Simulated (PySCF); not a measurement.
Isomers of C2H3NO2. Gas-phase values, no solvent. One relaxed conformer stands for each flexible species; it need not be the lowest. Strings in code marks are SMILES.

Method: PBE0-D4/def2-TZVP run with PySCF 2.14.0. All candidates: neutral, multiplicity 1. Delta-SCF ions had no search for a lower state. Excitations are Tamm–Dancoff values on a coarser integration grid. The basis has no diffuse functions, so Rydberg states are missing or too high.

```yaml
T1 excitation (TDA): 2.57 eV
vertical ionisation energy (Delta-SCF): 8.56 eV
S1 excitation (TDA): 3.07 eV
```

### Question
Say which member has these values.
A) `NC(O)=C=O`
B) `[H]/N=C/OC=O` (N–C–O–C torsion 180°, C–O–C–O torsion 0°)
C) `O=C/N=C/O` (O–C–N–C torsion 34°, N–C–O–H torsion 2°)
D) `O=CNC=O` (O–C–N–C torsion 0°, C–N–C–O torsion 0°)

### Answer
A, `NC(O)=C=O`. The others give `O=CNC=O` (O–C–N–C torsion 0°, C–N–C–O torsion 0°): 3.87 eV, 9.97 eV, 4.38 eV; `[H]/N=C/OC=O` (N–C–O–C torsion 180°, C–O–C–O torsion 0°): 4.76 eV, 10.66 eV, 5.43 eV; `O=C/N=C/O` (O–C–N–C torsion 34°, N–C–O–H torsion 2°): 3.86 eV, 10.14 eV, 4.37 eV
